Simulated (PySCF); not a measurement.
Precursor series Sc Br-H. Gas-phase values, no solvent.

Level of theory: PBE-D3(BJ)/def2-TZVP // BP86-D3(BJ)/def2-SVP (PySCF 2.14.0). All candidates: neutral, multiplicity 1. 

The dipole moment is 0.00 D and the HOMO is -7.33 eV. The HOMO–LUMO gap is 3.11 eV.

Q: Name which member has these values.
A. [Sc(Br)2(H)]
B. [Sc(H)3]
C. [Sc(Br)3]

A: C, [Sc(Br)3]. The others give [Sc(Br)2(H)]: 0.11 D, -6.90 eV, 2.85 eV; [Sc(H)3]: 0.00 D, -6.20 eV, 2.68 eV
